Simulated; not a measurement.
Input (CCSDT(Q)/cc-pV(D+d)Z): A basis named .json is the Basis Set Exchange file of that set.

Input for the program:
```yaml
crystal:
  periodic: [false, false, false]
  atoms:
    - {symbol: F, position_ang: [-0.08772556, -1.17275891, -1.02372106]}
    - {symbol: C, position_ang: [-0.03465468, -0.33817877, 0.01623474]}
    - {symbol: F, position_ang: [-0.14146531, -1.06380723, 1.13109053]}
    - {symbol: Cl, position_ang: [-1.39251944, 0.79914707, -0.07513513]}
    - {symbol: Cl, position_ang: [1.52608684, 0.50427457, 0.01256256]}
basis:
  gaussian:
    orbitals: cc-pV_D+d_Z.json
magnetization: {spin_polarized: false}
correlation: {method: ccsdt_q, electrons: outside_noble_gas}
```

Output:

```
Functional definition: HF
integrals: 0.14 GiB planned
1622 factors; integrals over basis functions are off by at most 1.5e-7 eV
mean field: 0.52 GiB planned
mean field evaluation 1: about -31444.4532 eV, gradient 4.4e1 eV
mean field evaluation 2: about -31444.9542 eV, gradient 4.5e1 eV
mean field evaluation 4: about -31449.3042 eV, gradient 2.8e0 eV
mean field evaluation 8: about -31449.3750 eV, gradient 1.9e-1 eV
mean field evaluation 16: about -31449.3751 eV, gradient 8.9e-7 eV
mean field -31449.37514583 eV, -1155.7432194571 hartree, gradient 8.9e-7 eV, S^2 0.000000; 0 other end points of the search recorded, 0 dependent functions left out
13 core orbitals not correlated
reference -31449.37514583 eV, -1155.7432194571 hartree; 16, 16 occupied and 59, 59 virtual orbitals, 1622 factors
second order -21.34151285 eV of doubles, -0.00000000 eV of singles
coupled cluster: 4.20 GiB planned
cycle   1  -21.57176381 eV  change   -2.3e-1 eV  update   1.2e-1
cycle   2  -22.31749607 eV  change   -7.5e-1 eV  update   5.7e-2
cycle   3  -22.75001893 eV  change   -4.3e-1 eV  update   2.2e-2
cycle   4  -22.71328106 eV  change    3.7e-2 eV  update   6.7e-3
cycle   5  -22.69739330 eV  change    1.6e-2 eV  update   3.6e-3
cycle   6  -22.69716580 eV  change    2.3e-4 eV  update   1.3e-3
cycle   7  -22.69867616 eV  change   -1.5e-3 eV  update   4.3e-4
cycle   8  -22.69875708 eV  change   -8.1e-5 eV  update   2.1e-4
cycle   9  -22.69845756 eV  change    3.0e-4 eV  update   6.9e-5
cycle  10  -22.69852585 eV  change   -6.8e-5 eV  update   2.7e-5
cycle  11  -22.69845317 eV  change    7.3e-5 eV  update   1.2e-5
cycle  12  -22.69844765 eV  change    5.5e-6 eV  update   4.9e-6
cycle  13  -22.69845245 eV  change   -4.8e-6 eV  update   2.0e-6
cycle  14  -22.69845142 eV  change    1.0e-6 eV  update   7.9e-7
perturbative correction -0.05011252 eV, -0.0018416013 hartree
Total energy: -31472.12370978 eV, -1156.5792137626 hartree
```
